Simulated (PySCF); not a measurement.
Ligand exchange on a metal centre used in film growth or etching (Zr OH-NH2). Gas-phase values, no solvent. One relaxed conformer stands for each flexible species; it need not be the lowest.

Computed with TPSSh-D3(BJ)/def2-TZVP // PBE-D3(BJ)/def2-SVP (PySCF). All candidates: neutral, multiplicity 1. 

```
Item             Result
-------------  --------
HOMO–LUMO gap   5.58 eV
HOMO           -5.93 eV
LUMO           -0.35 eV
```

Question: Identify which member has these values.
A. [Zr(OH)4]
B. [Zr(OH)3(NH2)]
C. [Zr(NH2)4]

Answer: C, [Zr(NH2)4]. The others give [Zr(OH)3(NH2)]: 5.89 eV, -6.17 eV, -0.28 eV; [Zr(OH)4]: 7.31 eV, -7.51 eV, -0.20 eV
